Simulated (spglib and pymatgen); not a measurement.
Space group P6/mmm (No. 191); a = 5.608 Å, b = 5.608 Å, c = 9.094 Å, α = 90.00°, β = 90.00°, γ = 120.00°

```tsv
atom	site	symmetry	x	y	z
Sc	1a	6/mmm	0.0000	0.0000	0.0000
Mn	6i	2mm	0.5000	0.5000	0.2467
Sn	2e	6mm	0.0000	0.0000	0.3288
Sn	2d	-6m2	0.3333	0.6667	0.5000
Sn	2c	-6m2	0.3333	0.6667	0.0000
```

Q: Which lines does a powder of this crystal give with Cu Kα radiation (λ = 1.54184 Å)?

A: Simulated powder pattern, Cu Kα, λ = 1.54184 Å (kinematic, ideal powder, no thermal factors, no anomalous dispersion; the 30 strongest lines at most, above 1 %, up to 2θ = 90°):

```
2θ (°)  d (Å)  I/Imax (%)         hkl
------  -----  ----------  ----------
18.27   4.856         4.5  (1 0 -1 0)
20.74   4.284         6.7  (1 0 -1 1)
26.86   3.319          33  (1 0 -1 2)
29.47   3.031         6.7      (0003)
31.92   2.804         100  (1 1 -2 0)
34.89   2.572          31  (1 0 -1 3)
37.02   2.428          23  (2 0 -2 0)
37.69   2.387          77  (1 1 -2 2)
39.64   2.274          25      (0004)
42.19   2.142          96  (2 0 -2 2)
43.97   2.059          31  (1 0 -1 4)
43.99   2.058          16  (1 1 -2 3)
48.01   1.895          10  (2 0 -2 3)
51.77   1.766          12  (1 1 -2 4)
53.86   1.702          10  (2 1 -3 2)
56.88   1.619          19  (3 0 -3 0)
58.81   1.570          13  (2 1 -3 3)
60.73   1.525          18  (3 0 -3 2)
65.34   1.428          18  (2 1 -3 4)
65.35   1.428         4.7  (3 0 -3 3)
66.72   1.402          31  (2 2 -4 0)
70.65   1.333          34  (1 1 -2 6)
71.55   1.319         4.5  (3 0 -3 4)
73.30   1.291         4.2  (3 1 -4 2)
77.56   1.231         5.7  (3 1 -4 3)
80.49   1.193          17  (2 2 -4 4)
82.18   1.173          12  (4 0 -4 2)
83.41   1.159         9.2  (3 1 -4 4)
88.29   1.107         5.5  (1 0 -1 8)
88.34   1.106          19  (3 0 -3 6)
```

Structure: Materials Project mp-12697, relaxed with DFT. Analysis: spglib and pymatgen, 0.01 Å.
